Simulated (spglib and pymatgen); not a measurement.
The cell below is in an arbitrary setting: basis, origin, orientation and order of atoms are not standard.

```xyz
36
Lattice="0.0000 14.0045 7.4135 0.0000 -14.0045 0.0000 7.0997 14.0045 0.0000" Properties=species:S:1:pos:R:3 pbc="T T T"
Sc     6.8206    18.6335     4.4354
Sc     0.9624    -2.3732     0.7286
Sc     4.4576     6.3729     5.7660
Sc     0.9077     6.3729     6.8528
Sc     4.5123    11.6313     4.4767
Sc     6.8753     9.8874     3.1461
Sc     4.4576    16.8897     5.7660
Sc     3.3254     9.8874     2.0593
Sc     3.3254    -0.6294     2.0593
Sc     3.2707     4.6290     0.7700
Sc     0.9077     2.8852     6.8528
Sc     6.8753    13.3751     3.1461
Si     1.0012     0.5840     1.0085
Si     5.4277    11.6313     1.6140
Si     2.3553     4.6290     5.3208
Si     1.0012    -5.3304     1.0085
Si     4.5511    14.5884     4.1968
Si     6.7818    15.6763     4.7153
Si     6.7818    21.5907     4.7153
Si     5.9052    18.6335     7.2981
Si     3.6380    11.6313     7.2255
Si     1.8778    -2.3732     3.5913
Si     3.2319    -6.4182     0.4900
Si     4.5511     8.6741     4.1968
Si     3.2319     1.6719     0.4900
Si     0.5951    -9.3754     1.6866
Si     0.0882    -2.3732     5.3933
Si     4.1450     4.6290     3.5187
Tb     2.0324     6.7646     3.1534
Tb     5.7506    23.5002     6.8602
Tb     2.2008     9.4957     5.7587
Tb     5.7506    13.7668     6.8602
Tb     2.2008    13.7668     5.7587
Tb     5.5822     2.4935     2.0519
Tb     2.0324     2.4935     3.1534
Tb     5.5822     6.7646     2.0519
```

### Question
Reduce this cell to its standard setting and name the space group.

### Answer
Orthorhombic, point group mmm, Pearson symbol oP36; the primitive cell holds 36 atoms. Sites, in one of the equivalent choices of origin:

Space group Pnma (No. 62); a = 7.0997 Å, b = 14.0045 Å, c = 7.4135 Å, α = β = γ = 90.00°

```csv
atom,site,symmetry,x,y,z
Tb,8d,1,0.0119,0.0975,0.6757
Sc,4c,.m.,0.1626,0.7500,0.0028
Sc,8d,1,0.1703,0.1255,0.1767
Si,4c,.m.,0.4664,0.2500,0.1166
Si,4c,.m.,0.2143,0.2500,0.8736
Si,8d,1,0.3429,0.0388,0.4650
```

Coordinates from mp-1208563 of the Materials Project (computed, not measured). (spglib and pymatgen; tolerance 0.01 Å.)
